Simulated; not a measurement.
An input for the program (AlN (F-43m)):

```yaml
crystal:
  lattice:
    - [0.0, 2.1839935596, 2.1839935596]
    - [2.1839935596, 0.0, 2.1839935596]
    - [2.1839935596, 2.1839935596, 0.0]
  atoms:
    - { symbol: Al, position: [0.0, 0.0, 0.0] }
    - { symbol: "N", position: [0.75, 0.75, 0.75] }
kpoints:
  mp_grid: { grid: [8, 8, 8] }
hamiltonian:
  xc: pbe
  pseudopotentials: { kind: paw, paw: { folder: soft_1 } }
scf:
  occupations: { method: fixed }
gw:
  n_empty_bands: 33
  ecut_chi: 150
  qp_bands: [v1, c1]
  qp_kpoints: []
  bse:
    transition_bands: [v3, c2]
    qp_source: scissors
    spin: both
    broadening: 0.15
    e_max: 12
    de: 0.1
    n_excitons: 12
    scissors: 1.692
```

```sh
dft run input.yaml --threads 3 --pin off --max-ram 92160MiB --backend cuda --events-out ev --progress --plain --runs-dir out --devices 1 --max-vram 13GiB
```

How long will it take on 1 × NVIDIA H100 80GB HBM3 (shared by 6 runs) with 3 threads of AMD EPYC 7R13 (Zen 3), shared host, and how much memory?

It took 17 s; on shared hardware allow 8.6 s to 34 s. Peak host memory was 1.0 GiB. The sizes that set the cost: 411 plane waves a state, 29 irreducible k points, 37 bands summed, 89 plane waves in the screening, 3078 rows in the electron-hole matrix and 7 SCF cycles.

The kernel grows as the square of the matrix size, and full diagonalisation as its cube.

[Paths, hosts, dates, memory and timing lines, banners, echoed tables and standing remarks are left out of the program output.]

[Logs are printed without paths, hosts, clocks, repeated set-up lines and the standing remarks that a program may print on its own settings, such as how far it seeks lower states.]

[Runs of the session that timed out or met a known fault of the program may be left out.]

[Cells called generated may have been cut or substituted from an entry of the Crystallography Open Database or the Materials Project.]

[Hosts, paths, dates, database ids (printed as entryN), source tags and the programs' standing remarks are cut or masked in the printed files.]
